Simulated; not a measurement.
# Nb2NO2 MXene monolayer in a perpendicular field, part 2 of 2

Aim: how the Nb2NO2 MXene monolayer screens a field along its normal, and what the field does to its bands. A positive field points along +c.

Plane-wave DFT, PBE-D3(BJ), built-in PAW (set soft_1); PAW set soft_1.

So far. Step 2 (Relaxation): The lattice constant a goes from 3.079 to 3.112 Å.

### Step 3. Atoms held, field 0

A sawtooth potential applies the field, turning back in the middle of the vacuum. With the dipole correction the typed value is the field outside the slab. The induced dipole is small, so the SCF threshold is tight.

The cell differs from the one that the last finished run ended in (c 40.598 → 22.564 Å).

input.yaml

```yaml
crystal:
  lattice:
    - [3.1118661524, 0.0, 0.0]
    - [-1.5559330762, 2.6949551412, 0.0]
    - [0.0, 0.0, 22.5638314494]
  atoms:
    - { symbol: O, position: [0.3333333333, 0.6666666667, 0.3988684289] }
    - { symbol: Nb, position: [0.6666666667, 0.3333333333, 0.4467117514] }
    - { symbol: "N", position: [0.0, 0.0, 0.5] }
    - { symbol: Nb, position: [0.3333333333, 0.6666666667, 0.5532882486] }
    - { symbol: O, position: [0.6666666667, 0.3333333333, 0.6011315711] }
kpoints:
  mp_grid: { grid: [18, 18, 1] }
  band_path:
    path: [[0, 0, 0], [0.5, 0, 0], [0.33333333, 0.33333333, 0], [0, 0, 0]]
    npoints: 16
hamiltonian:
  xc: pbe
  dispersion: d3bj
  pseudopotentials: { kind: paw, paw: { folder: soft_1 } }
scf:
  occupations: { method: fermi_dirac, width: 0.02585 }
  convergence: { dr2_threshold: 1.0e-10 }
efield:
  axis: 3
  dipole_correction: true
  ramp_position: 0.97
  ramp_width: 0.06
  amplitude: 0
output:
  dos: { projected: true, e_range: [-6, 5] }
  write_potential: true
  write_density: true
  volumetric_format: npy
  elf: true
```

Run with:

```bash
dft run input.yaml --threads 2 --pin off --max-ram 3072MiB --backend cpu --events-out ev --progress --plain --runs-dir out
```

Numbers of over 12 decimals in the logs are rounded to 6 here.

What it wrote:

```text
[...]
Crystal: 5 atoms, lattice volume = 189.228 Å³
Basis set: ecut = 420 eV, 3675 PW (Γ)
Bands: 27, of which v1, the nominal top of the filled ones, is band 22 counted from 1 (21 counted from 0)
Symmetry: 6 space group operations
k-points: 37 of 324 (time reversal used)
[...]
SCF iter   1: F=—  HF=-10637.865091 eV  |F-HF|=—  |Δ(HF+E_count)|=         —  Δρ=1.20e-1  dr2=3.29e1  ethr=3.10e-3  p=0.000 e·Å  D=5.64e-14 V/Å  ΔV_dip=-0.00 eV  dr2_dipole=1.85e-10  V_vac-E_F(+/−)=5.86/5.86 eV  ⟨swp⟩=9.7  Hψ=5893  notcnv=0
efield: sawtooth ramp at fractional position 0.9700 (set: `efield.ramp_position`, or a place that a band, a saddle search or an elastic batch's reference lends), width 0.0600; the density the first Hamiltonian is built on has a dipole p = 0.000 e·Å; the dipole correction subtracts the counter field D = 5.64e-14 V/Å, which shifts the + side's vacuum level by -0.00 eV against the − side's; the planar-averaged density in the ramp window peaks in size at 2.7e-6 e/Å³
[...]
SCF iter   2: F=—  HF=-10633.580614 eV  |F-HF|=—  |Δ(HF+E_count)|=    4.28e0  Δρ=1.29e-1  dr2=2.81e1  ethr=3.10e-3  p=0.000 e·Å  D=2.14e-5 V/Å  ΔV_dip=-0.00 eV  dr2_dipole=8.67e-7  V_vac-E_F(+/−)=4.66/4.66 eV  ⟨swp⟩=5.1  Hψ=3463  notcnv=0  defer=27
[...]
SCF iter  11: F=-10628.984855 eV  HF=-10628.984855 eV  |F-HF|=0.00e0  |Δ(HF+E_count)|=  2.00e-10  Δρ=2.48e-7  dr2=8.02e-11  ethr=1.00e-12  p=-0.000 e·Å  D=-3.10e-9 V/Å  ΔV_dip=0.00 eV  dr2_dipole=4.18e-14  V_vac-E_F(+/−)=5.66/5.66 eV  ⟨swp⟩=8.9  Hψ=5296  notcnv=0
SCF 1 converged in 11 iterations: F = -10628.984855 eV  dr2 = 8.02e-11
[...]
NSCF: frozen V_eff on 49 k-points
efield: sawtooth ramp at fractional position 0.9700 (kept from the solve that this one continues, or follows in the run), width 0.0600; the density the first Hamiltonian is built on has a dipole p = -0.000 e·Å; the dipole correction subtracts the counter field D = -3.10e-9 V/Å, which shifts the + side's vacuum level by +0.00 eV against the − side's; the planar-averaged density in the ramp window peaks in size at 2.4e-6 e/Å³
[...]
SCF converged after 11 iterations
Free energy (F): -10628.984855 eV
[...]
Internal energy: -10628.980169 eV  (E = F + TS)
E sigma→0 (E₀):  -10628.982512 eV
Entropy (-TS):   -0.004686 eV (-0.937 meV/atom)
Fermi energy:    0.652417 eV
Dipole field:    D = 0.000000 V/Å  (p = 0.000000 e·Å, saw-weighted, corrected)
Work function:   Φ+ = 5.6621 eV   Φ− = 5.6621 eV
Levels:          The Fermi level and band energies are counted from a zero that moves with the ramp; work functions are not
[...]
--- Band table (eV; the first three rows and the last of 37) ---
  k-point 0: bands = [... 18 lower, -2.7283, -2.7283, -0.5767, -0.5767, 0.4450, 1.6356, 1.6356, 2.6380, ... 1 higher]
  k-point 1: bands = [... 18 lower, -2.8471, -2.8363, -0.5163, -0.4311, 0.3959, 1.6636, 1.7197, 2.6438, ... 1 higher]
  k-point 2: bands = [... 18 lower, -3.1070, -2.6754, -0.5312, -0.0952, 0.4360, 1.7678, 1.8858, 2.6583, ... 1 higher]
  k-point 36: bands = [... 18 lower, -3.6901, -3.6901, 0.6531, 0.7718, 0.7718, 2.7750, 2.7750, 2.8066, ... 1 higher]
```

The job ended after 20 s (2 threads of Arm Neoverse V1, shared host; peak memory 0.51 GiB).

This step gave:

- energy at zero smearing: -10628.9825 eV
- work function, upper face: 5.662 eV
- dipole along the normal: 2.92e-7 e·Å

Running mean over a fixed 2.7 Å (it still follows the layers) of the planar mean; the ramp of the sawtooth is left out. The electron's electrostatic potential energy less the Fermi level by z:

z (Å), electron's electrostatic potential energy less the Fermi level (eV) and a bar from the least value:
```
        3        5.7 ##############################
        4        5.7 ##############################
        5        5.7 ##############################
        6        5.7 ##############################
        7        5.4 ##############################
        8        1.5 ########################
        9       -7.1 ###########
       10      -13.1 ##
       11      -14.6 
       12      -14.0 #
       13      -11.2 #####
       14       -3.0 #################
       15        3.9 ###########################
       16        5.6 ##############################
       17        5.7 ##############################
       18        5.7 ##############################
       19        5.7 ##############################
```

The density of states has structure finer than the step of the table below, so its rows give means over 0.2 eV, whole bins alone (the curve runs from -6 to 1.99 eV). Peaks (eV: height): -5.94: 9.06, -4.90: 7.84, -4.59: 15.4, -3.71: 12.2, 0.92: 7.34, 1.39: 8.45, 1.66: 8.68.

Density of states against energy, zero at the Fermi level; means over each step:

```csv
energy (eV),density of states (states/eV a cell)
-5.8,3.08
-5.6,2.29
-5.4,3.15
-5.2,1.80
-5.0,4.41
-4.8,5.81
-4.6,8.31
-4.4,4.64
-4.2,4.00
-4.0,2.77
-3.8,5.25
-3.6,1.70
-3.4,1.61
-3.2,0.499
-3.0,0
-2.8,0
-2.6,0
-2.4,0
-2.2,0
-2.0,0.157
-1.8,1.46
-1.6,1.58
-1.4,1.75
-1.2,2.69
-1.0,1.37
-0.8,1.20
-0.6,0.950
-0.4,1.17
-0.2,1.92
0.0,1.67
0.2,1.93
0.4,1.42
0.6,1.64
0.8,2.01
1.0,3.07
1.2,4.71
1.4,5.81
1.6,4.74
1.8,2.43
```

Projected DOS per atom over height of the atomic layer and energy from the Fermi level. Layers: O Nb N Nb O from below.

Values in states/eV, 22 rows by 5 columns, each cell a mean:
```
0.16 1.24 0.45 1.24 0.16
0.22 2.01 0.37 2.01 0.22
0.13 1.58 0.24 1.58 0.13
0.07 0.81 0.16 0.81 0.07
0.08 0.56 0.14 0.56 0.08
0.14 0.62 0.17 0.62 0.14
0.15 0.47 0.11 0.47 0.15
0.10 0.36 0.07 0.36 0.10
0.20 0.75 0.10 0.75 0.20
0.27 0.53 0.08 0.53 0.27
0.24 0.30 0.03 0.30 0.24
0.00 0.00 0.00 0.00 0.00
0.00 0.00 0.00 0.00 0.00
0.00 0.00 0.00 0.00 0.00
0.33 0.02 0.26 0.02 0.33
1.14 0.13 0.75 0.13 1.14
1.04 0.16 0.56 0.16 1.04
1.73 0.42 0.59 0.42 1.73
2.78 0.68 0.32 0.68 2.78
1.06 0.38 0.09 0.38 1.06
0.91 0.42 0.13 0.42 0.91
1.26 0.80 0.25 0.80 1.26
```
Columns: height of the atomic layer (Å) from 9 to 13.6 (not evenly spaced); rows upwards: energy from the Fermi level (eV) from -5.96 to 1.96.

The electronic bands at the labelled points (eV, zero at the Fermi level):

```csv
point,band 18,band 19,band 20,band 21,band 22,band 23,band 24,band 25
Γ,-3.60,-3.38,-3.38,-1.23,-1.23,-0.21,0.98,0.98
halfway,-4.44,-4.20,-3.65,-1.61,0.18,0.53,1.37,1.82
M,-4.83,-3.94,-3.71,-1.93,0.91,1.51,1.73,2.34
halfway,-4.58,-4.49,-3.76,-1.22,0.83,0.94,1.62,2.27
K,-4.59,-4.34,-4.34,0.00,0.12,0.12,2.12,2.12
halfway,-4.78,-4.26,-3.70,-1.09,-0.49,1.31,1.54,1.58
Γ,-3.60,-3.38,-3.38,-1.23,-1.23,-0.21,0.98,0.98
```

ELF in the ca plane at fractional y = 0.333, with atoms of Nb and O within 0.2 Å of it. It is the smooth field of the valence electrons, not physical close to the nuclei.

Values, 5 rows by 16 columns, each cell a mean:
```
0.00 0.00 0.00 0.00 0.00 0.00 0.04 0.15 0.55 0.38 0.22 0.38 0.75 0.36 0.02 0.00
0.00 0.00 0.00 0.00 0.00 0.00 0.01 0.16 0.54 0.51 0.18 0.56 0.66 0.52 0.04 0.00
0.00 0.00 0.00 0.00 0.00 0.00 0.04 0.17 0.55 0.38 0.21 0.39 0.75 0.37 0.02 0.00
0.00 0.00 0.00 0.00 0.00 0.01 0.16 0.50 0.24 0.36 0.30 0.26 0.22 0.06 0.00 0.00
0.00 0.00 0.00 0.00 0.00 0.01 0.17 0.52 0.22 0.38 0.31 0.24 0.19 0.05 0.00 0.00
```
Columns run along c (16.0 Å, from fractional 0.07 to 0.78 of the cell), rows up along a (3.1 Å). Atoms in or near the plane, at fractional coordinates: Nb at (0.45, 0.67), O at (0.60, 0.67).

Electrostatic potential energy in the ca plane at fractional y = 0.333, with atoms of Nb and O within 0.2 Å of it. With pseudopotentials it is smooth inside the atoms' cores, unlike the true potential.

Ten even steps from '0' (-46 eV) to '9' (6 eV), each cell a mean:
```
99999999999999999999975213688877778999999999
99999999999999999999861000478888412799999999
99999999999999999999850000278887201599999999
99999999999999999999861000478888423799999999
99999999999999999999985324788777778999999999
99999999999999999999988777887655789999999999
99999999999999999999988888887544689999999999
99999999999999999999988777887656789999999999
```
Columns run along c (16.0 Å, from fractional 0.07 to 0.78 of the cell; values clipped at the 3rd and 97th percentile), rows up along a (3.1 Å). Atoms in or near the plane, at fractional coordinates: Nb at (0.45, 0.67), O at (0.60, 0.67).

Valence density in the ca plane at fractional y = 0.333, with atoms of Nb and O within 0.2 Å of it. It is the smooth field of the valence electrons, not physical close to the nuclei.

Values in e/Å³, 5 rows by 16 columns, each cell a mean:
```
0.0 0.0 0.0 0.0 0.0 0.0 0.0 0.2 2.2 1.2 0.3 0.7 1.5 0.1 0.0 0.0
0.0 0.0 0.0 0.0 0.0 0.0 0.0 0.3 4.2 2.5 0.2 1.4 4.9 0.2 0.0 0.0
0.0 0.0 0.0 0.0 0.0 0.0 0.0 0.2 2.3 1.2 0.3 0.7 1.6 0.1 0.0 0.0
0.0 0.0 0.0 0.0 0.0 0.0 0.0 0.3 0.4 0.4 0.6 0.6 0.2 0.0 0.0 0.0
0.0 0.0 0.0 0.0 0.0 0.0 0.0 0.3 0.4 0.4 0.6 0.6 0.2 0.0 0.0 0.0
```
Columns run along c (16.0 Å, from fractional 0.07 to 0.78 of the cell), rows up along a (3.1 Å). Atoms in or near the plane, at fractional coordinates: Nb at (0.45, 0.67), O at (0.60, 0.67).

The work function of the upper face is 5.66 eV.

### Step 4. Atoms held, field 0.1 V/Å

input.yaml, as its differences from that of step 3:

```diff
@@ -26,7 +26,6 @@
   dipole_correction: true
-  ramp_position: 0.97
-  ramp_width: 0.06
-  amplitude: 0
+  ramp_position: 0.9273
+  ramp_width: 0.1454
+  amplitude: 0.1
 output:
-  dos: { projected: true, e_range: [-6, 5] }
   write_potential: true
@@ -34,2 +33 @@
   volumetric_format: npy
-  elf: true
```

What it wrote:

```text
[...]
Crystal: 5 atoms, lattice volume = 189.228 Å³
Basis set: ecut = 420 eV, 3675 PW (Γ)
Bands: 27, of which v1, the nominal top of the filled ones, is band 22 counted from 1 (21 counted from 0)
Symmetry: 6 space group operations
k-points: 37 of 324 (time reversal used)
[...]
k-point 0: bands = [... 18 lower, -2.7285, -2.7285, -0.5769, -0.5769, 0.4447, 1.6353, 1.6353, 2.6377, ... 1 higher]
  k-point 1: bands = [... 18 lower, -2.8474, -2.8364, -0.5165, -0.4313, 0.3957, 1.6633, 1.7195, 2.6435, ... 1 higher]
  k-point 2: bands = [... 18 lower, -3.1072, -2.6755, -0.5314, -0.0954, 0.4358, 1.7675, 1.8856, 2.6581, ... 1 higher]
  k-point 36: bands = [... 18 lower, -3.6951, -3.6842, 0.6529, 0.7712, 0.7720, 2.7740, 2.7757, 2.8063, ... 1 higher]
[key lines of the parts left out:]
SCF converged after 12 iterations
Free energy (F): -10628.986144 eV
Fermi energy:    0.652181 eV
Dipole field:    D = 0.024661 V/Å  (p = 0.025789 e·Å, saw-weighted, corrected)
```

Elapsed: 19 s, on 2 threads; peak memory 0.49 GiB; 39 s of CPU time.

The dipole is 0.0258 e·Å.

### Step 5. Single point, field -0.1 V/Å

input.yaml, as its differences from that of step 4:

```diff
@@ -28,3 +28,3 @@
   ramp_width: 0.1454
-  amplitude: 0.1
+  amplitude: -0.1
 output:
```

What it wrote:

```text
[...]
Crystal: 5 atoms, lattice volume = 189.228 Å³
Basis set: ecut = 420 eV, 3675 PW (Γ)
Bands: 27, of which v1, the nominal top of the filled ones, is band 22 counted from 1 (21 counted from 0)
Symmetry: 6 space group operations
k-points: 37 of 324 (time reversal used)
[...]
k-point 0: bands = [... 18 lower, -2.7285, -2.7285, -0.5769, -0.5769, 0.4448, 1.6353, 1.6353, 2.6377, ... 1 higher]
  k-point 1: bands = [... 18 lower, -2.8473, -2.8364, -0.5165, -0.4313, 0.3957, 1.6633, 1.7195, 2.6435, ... 1 higher]
  k-point 2: bands = [... 18 lower, -3.1072, -2.6755, -0.5314, -0.0954, 0.4358, 1.7675, 1.8856, 2.6581, ... 1 higher]
  k-point 36: bands = [... 18 lower, -3.6951, -3.6842, 0.6529, 0.7712, 0.7720, 2.7740, 2.7757, 2.8063, ... 1 higher]
[key lines of the parts left out:]
SCF converged after 11 iterations
Free energy (F): -10628.986144 eV
Fermi energy:    0.652185 eV
Dipole field:    D = -0.024661 V/Å  (p = -0.025789 e·Å, saw-weighted, corrected)
```

Elapsed: 19 s, on 2 threads; peak memory 0.49 GiB.

The dipole is -0.0258 e·Å.

### Step 6. Response, atoms held

This step: plane-wave DFT, PBE-D3(BJ), built-in PAW (set soft_1); response to a field along the normal, atoms held; PAW set soft_1.

The dipoles give the slope, and the difference of two potentials shows where the field is screened.

This step gave:

* equivalent conductor thickness p/(ε₀AE): 5.565 Å
* distance between the outer atoms: 4.564 Å

Table of dipole of the cell by applied field:

```csv
applied field (V/Å),dipole of the cell (e·Å)
-0.1000,-0.0258
0.0000,2.9e-7
0.1000,0.0258
```

Local field over the applied field, running mean. From the potentials at -0.1 and 0.1 V/Å; running mean over 2.5 Å. The local field over applied field by z:

```csv
z (Å),local field over applied field
4.09,1.000
4.51,1.000
4.94,1.000
5.22,0.999
5.64,0.997
6.06,0.992
6.49,0.977
6.77,0.955
7.19,0.893
7.62,0.788
8.04,0.656
8.32,0.557
8.74,0.407
9.17,0.267
9.59,0.154
9.87,0.1000
10.29,0.0467
10.72,0.0221
11.14,0.0159
11.42,0.0159
11.85,0.0221
12.27,0.0467
12.69,0.1000
12.97,0.154
13.40,0.267
13.82,0.407
14.24,0.557
14.53,0.656
14.95,0.788
15.37,0.893
15.79,0.955
16.08,0.977
16.50,0.992
16.92,0.997
17.35,0.999
17.63,1.000
18.05,1.000
18.47,1.000
```

Electrons, planar mean, per unit field. Table of induced electron density by z:

z (Å), induced electron density (e/Å³ per V/Å) and a bar from the least value:
```
      4.5    0.00000 ##############
      5.0    0.00000 ##############
      5.5    0.00001 ##############
      6.0    0.00003 ###############
      6.5    0.00010 ###############
      7.0    0.00033 ################
      7.5    0.00102 ###################
      8.0    0.00263 ##########################
      8.5    0.00350 ##############################
      9.0    0.00180 ######################
      9.5    0.00087 ##################
     10.0    0.00038 ################
     10.5    0.00024 ################
     11.0    0.00035 ################
     11.5   -0.00025 #############
     12.0   -0.00030 #############
     12.5   -0.00041 #############
     13.0   -0.00053 ############
     13.5   -0.00190 ######
     14.0   -0.00325 
     14.5   -0.00288 ##
     15.0   -0.00117 #########
     15.5   -0.00038 #############
     16.0   -0.00011 ##############
     16.5   -0.00003 ##############
     17.0   -0.00001 ##############
     17.5    0.00000 ##############
     18.0    0.00000 ##############
```

By hand: between -0.1 and 0.1 V/Å the dipole changes by 0.05158 e·Å, a slope of 0.2579 e·Å²/V. A perfect conductor of thickness t has p = ε₀AEt, so t = 180.95 × 0.2579 / 8.386 = 5.56 Å (e/ε₀ = 180.95 V·Å, A in Å²).

The induced dipole is that of a conductor 5.56 Å thick.

### Step 7. Summary of results

```json
{"gap without field": "none", "work function, upper face": "5.66 eV", "equivalent conductor thickness, atoms held": "5.56 Å"}
```

What this shows: The induced dipole equals that of a perfect conductor 5.56 Å thick, while the outer atoms lie 4.56 Å apart. There is no gap over 0.03 eV, with or without the field. The first relaxation ran with spin and lost its moment, and the later runs have none; other magnetic states were not tried. Spin-orbit coupling is left out. The MXene's terminations sit over the metal atoms of its far layer; the site over carbon or nitrogen, which some compounds prefer, was not run.

[Logs are printed without paths, hosts, clocks, repeated set-up lines and the standing remarks that a program may print on its own settings, such as how far it seeks lower states.]

[Hosts, paths, dates, database ids (printed as entryN), source tags and the programs' standing remarks are cut or masked in the printed files.]

[Maps of the electrostatic potential energy from the program leave out the sawtooth potential of an applied field or a dipole correction, so their vacuum need not be flat; planar profiles and work functions include it.]

[The density of states shown here was stored with 400 of the rows of the run's finer table, so its peaks can read low, often by over a quarter, or be missed, and its means over a window can be off by a tenth or more.]
